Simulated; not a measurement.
A set of related cells and their Bader charge of H.

Cell A: a supercell of 64 sites of TaN (rock salt, Fm-3m) with H off the lattice sites (4 Ta at 1.83 Å and 4 N at 2.10 Å); atoms over 4.5 Å from these centres sit 0.15 Å off their sites on average, so the host itself has distorted; partly filled levels (a metallic host or states in the gap) with PBE; an odd number of electrons; spin state with PBE: no moments, k-point mesh 3×3×3.
```yaml
crystal:
  lattice:
    - [8.83448, 0.00000, 0.00000]
    - [0.00000, 8.83448, 0.00000]
    - [0.00000, 0.00000, 8.83448]
  atoms:
    - { symbol: Ta, position: [0.25516, 0.00516, 0.00516] }
    - { symbol: Ta, position: [0.25516, 0.24484, 0.24484] }
    - { symbol: Ta, position: [0.99032, 0.00900, 0.24100] }
    - { symbol: Ta, position: [0.99032, 0.24100, 0.00900] }
    - { symbol: N, position: [0.00893, 0.99117, 0.99117] }
    - { symbol: N, position: [0.00893, 0.25883, 0.25883] }
    - { symbol: N, position: [0.23764, 0.98764, 0.26236] }
    - { symbol: N, position: [0.23764, 0.26236, 0.98764] }
    - { symbol: Ta, position: [0.25900, 0.00900, 0.50968] }
    - { symbol: Ta, position: [0.25900, 0.24100, 0.74032] }
    - { symbol: Ta, position: [0.99010, 0.00975, 0.74010] }
    - { symbol: Ta, position: [0.99010, 0.24025, 0.50990] }
    - { symbol: N, position: [0.00872, 0.99018, 0.49128] }
    - { symbol: N, position: [0.00872, 0.25982, 0.75872] }
    - { symbol: N, position: [0.24117, 0.99117, 0.75893] }
    - { symbol: N, position: [0.24117, 0.25883, 0.49107] }
    - { symbol: Ta, position: [0.25900, 0.50968, 0.00900] }
    - { symbol: Ta, position: [0.25900, 0.74032, 0.24100] }
    - { symbol: Ta, position: [0.99010, 0.50990, 0.24025] }
    - { symbol: Ta, position: [0.99010, 0.74010, 0.00975] }
    - { symbol: N, position: [0.00872, 0.49128, 0.99018] }
    - { symbol: N, position: [0.00872, 0.75872, 0.25982] }
    - { symbol: N, position: [0.24117, 0.49107, 0.25883] }
    - { symbol: N, position: [0.24117, 0.75893, 0.99117] }
    - { symbol: Ta, position: [0.25975, 0.50990, 0.50990] }
    - { symbol: Ta, position: [0.25975, 0.74010, 0.74010] }
    - { symbol: Ta, position: [0.98989, 0.51011, 0.73989] }
    - { symbol: Ta, position: [0.98989, 0.73989, 0.51011] }
    - { symbol: N, position: [0.00969, 0.49031, 0.49031] }
    - { symbol: N, position: [0.00969, 0.75969, 0.75969] }
    - { symbol: N, position: [0.24018, 0.49128, 0.75872] }
    - { symbol: N, position: [0.24018, 0.75872, 0.49128] }
    - { symbol: Ta, position: [0.75968, 0.00900, 0.00900] }
    - { symbol: Ta, position: [0.75968, 0.24100, 0.24100] }
    - { symbol: Ta, position: [0.49484, 0.00516, 0.24484] }
    - { symbol: Ta, position: [0.49484, 0.24484, 0.00516] }
    - { symbol: N, position: [0.51236, 0.98764, 0.98764] }
    - { symbol: N, position: [0.51236, 0.26236, 0.26236] }
    - { symbol: N, position: [0.74107, 0.99117, 0.25883] }
    - { symbol: N, position: [0.74107, 0.25883, 0.99117] }
    - { symbol: Ta, position: [0.75990, 0.00975, 0.50990] }
    - { symbol: Ta, position: [0.75990, 0.24025, 0.74010] }
    - { symbol: Ta, position: [0.49100, 0.00900, 0.74032] }
    - { symbol: Ta, position: [0.49100, 0.24100, 0.50968] }
    - { symbol: N, position: [0.50883, 0.99117, 0.49107] }
    - { symbol: N, position: [0.50883, 0.25883, 0.75893] }
    - { symbol: N, position: [0.74128, 0.99018, 0.75872] }
    - { symbol: N, position: [0.74128, 0.25982, 0.49128] }
    - { symbol: Ta, position: [0.75990, 0.50990, 0.00975] }
    - { symbol: Ta, position: [0.75990, 0.74010, 0.24025] }
    - { symbol: Ta, position: [0.49100, 0.50968, 0.24100] }
    - { symbol: Ta, position: [0.49100, 0.74032, 0.00900] }
    - { symbol: N, position: [0.50883, 0.49107, 0.99117] }
    - { symbol: N, position: [0.50883, 0.75893, 0.25883] }
    - { symbol: N, position: [0.74128, 0.49128, 0.25982] }
    - { symbol: N, position: [0.74128, 0.75872, 0.99018] }
    - { symbol: Ta, position: [0.76011, 0.51011, 0.51011] }
    - { symbol: Ta, position: [0.76011, 0.73989, 0.73989] }
    - { symbol: Ta, position: [0.49025, 0.50990, 0.74010] }
    - { symbol: Ta, position: [0.49025, 0.74010, 0.50990] }
    - { symbol: N, position: [0.50982, 0.49128, 0.49128] }
    - { symbol: N, position: [0.50982, 0.75872, 0.75872] }
    - { symbol: N, position: [0.74031, 0.49031, 0.75969] }
    - { symbol: N, position: [0.74031, 0.75969, 0.49031] }
    - { symbol: H, position: [0.37500, 0.12500, 0.12500] }
```

Cell B: a supercell of 64 sites of TaN (rock salt, Fm-3m) with H on a N site (6 Ta at 2.06–2.12 Å); atoms over 4.5 Å from these centres sit 0.15 Å off their sites on average, so the host itself has distorted; partly filled levels (a metallic host or states in the gap) with PBE; spin state with PBE: run without spin, k-point mesh 3×3×3.
```yaml
crystal:
  lattice:
    - [8.83448, 0.00000, 0.00000]
    - [0.00000, 8.83448, 0.00000]
    - [0.00000, 0.00000, 8.83448]
  atoms:
    - { symbol: Ta, position: [0.26000, 0.00411, 0.00411] }
    - { symbol: Ta, position: [0.25327, 0.24673, 0.24673] }
    - { symbol: Ta, position: [0.99122, 0.01730, 0.24861] }
    - { symbol: Ta, position: [0.99122, 0.24861, 0.01730] }
    - { symbol: N, position: [0.99695, 0.99779, 0.99779] }
    - { symbol: N, position: [0.00752, 0.26619, 0.26619] }
    - { symbol: N, position: [0.24461, 0.99349, 0.25539] }
    - { symbol: N, position: [0.24461, 0.25539, 0.99349] }
    - { symbol: Ta, position: [0.25139, 0.01730, 0.50878] }
    - { symbol: Ta, position: [0.25696, 0.24304, 0.73898] }
    - { symbol: Ta, position: [0.98942, 0.01129, 0.74160] }
    - { symbol: Ta, position: [0.98860, 0.24239, 0.51140] }
    - { symbol: N, position: [0.00598, 0.98782, 0.49402] }
    - { symbol: N, position: [0.00809, 0.25958, 0.76448] }
    - { symbol: N, position: [0.23998, 0.99147, 0.75538] }
    - { symbol: N, position: [0.23381, 0.26619, 0.49248] }
    - { symbol: Ta, position: [0.25139, 0.50878, 0.01730] }
    - { symbol: Ta, position: [0.25696, 0.73898, 0.24304] }
    - { symbol: Ta, position: [0.98860, 0.51140, 0.24239] }
    - { symbol: Ta, position: [0.98942, 0.74160, 0.01129] }
    - { symbol: N, position: [0.00598, 0.49402, 0.98782] }
    - { symbol: N, position: [0.00809, 0.76448, 0.25958] }
    - { symbol: N, position: [0.23381, 0.49248, 0.26619] }
    - { symbol: N, position: [0.23998, 0.75538, 0.99147] }
    - { symbol: Ta, position: [0.25761, 0.51140, 0.51140] }
    - { symbol: Ta, position: [0.25867, 0.74071, 0.74071] }
    - { symbol: Ta, position: [0.99027, 0.50973, 0.73875] }
    - { symbol: Ta, position: [0.99027, 0.73875, 0.50973] }
    - { symbol: N, position: [0.00974, 0.49026, 0.49026] }
    - { symbol: N, position: [0.00807, 0.76040, 0.76040] }
    - { symbol: N, position: [0.24042, 0.49191, 0.76448] }
    - { symbol: N, position: [0.24042, 0.76448, 0.49191] }
    - { symbol: Ta, position: [0.73248, 0.00687, 0.00687] }
    - { symbol: Ta, position: [0.76102, 0.24304, 0.24304] }
    - { symbol: Ta, position: [0.49589, 0.00411, 0.24000] }
    - { symbol: Ta, position: [0.49589, 0.24000, 0.00411] }
    - { symbol: N, position: [0.50651, 0.25539, 0.25539] }
    - { symbol: N, position: [0.74462, 0.99147, 0.26002] }
    - { symbol: N, position: [0.74462, 0.26002, 0.99147] }
    - { symbol: Ta, position: [0.75840, 0.01129, 0.51058] }
    - { symbol: Ta, position: [0.75929, 0.24133, 0.74071] }
    - { symbol: Ta, position: [0.49313, 0.00687, 0.76752] }
    - { symbol: Ta, position: [0.48270, 0.24861, 0.50878] }
    - { symbol: N, position: [0.50221, 0.99779, 0.50305] }
    - { symbol: N, position: [0.50853, 0.26002, 0.75538] }
    - { symbol: N, position: [0.74127, 0.99043, 0.75873] }
    - { symbol: N, position: [0.73552, 0.25958, 0.49191] }
    - { symbol: Ta, position: [0.75840, 0.51058, 0.01129] }
    - { symbol: Ta, position: [0.75929, 0.74071, 0.24133] }
    - { symbol: Ta, position: [0.48270, 0.50878, 0.24861] }
    - { symbol: Ta, position: [0.49313, 0.76752, 0.00687] }
    - { symbol: N, position: [0.50221, 0.50305, 0.99779] }
    - { symbol: N, position: [0.50853, 0.75538, 0.26002] }
    - { symbol: N, position: [0.73552, 0.49191, 0.25958] }
    - { symbol: N, position: [0.74127, 0.75873, 0.99043] }
    - { symbol: Ta, position: [0.76125, 0.50973, 0.50973] }
    - { symbol: Ta, position: [0.75937, 0.74063, 0.74063] }
    - { symbol: Ta, position: [0.48871, 0.51058, 0.74160] }
    - { symbol: Ta, position: [0.48871, 0.74160, 0.51058] }
    - { symbol: N, position: [0.51218, 0.49402, 0.49402] }
    - { symbol: N, position: [0.50957, 0.75873, 0.75873] }
    - { symbol: N, position: [0.73960, 0.49193, 0.76040] }
    - { symbol: N, position: [0.73960, 0.76040, 0.49193] }
    - { symbol: H, position: [0.49959, 0.00041, 0.00041] }
```

Computed with an electronic-structure code (plane waves, PAW), the program's default PAW set, cutoff 420 eV. The structures are at rest with PBE, within the held lattices. Neutral cells; Fermi-Dirac smearing of at most 0.05 eV in the solids, energies taken to zero width. Larger cells are relaxed from a start prepared with the learned potential CHGNet, on a coarser mesh till forces fall under 0.03 eV/Å, which some starts already meet. The structures are the rest points that the relaxations reached, not proven lowest. Spin-orbit coupling is left out. No correction for cell size. A dispersion term ran beside these levels; it doesn't touch the electrons. Electrons of density maxima off the nuclei are shared among the atoms. Mean over the atoms, with the range where they differ; positive means electrons lost.

Task: Predict the Bader charge of H (e) of each cell with PBE.

Result: 
| system | PBE |
|---|---|
| A | -0.50 |
| B | -0.61 |

With PBE the value of A exceeds that of B by 0.11 e.

The program is a first-principles code.
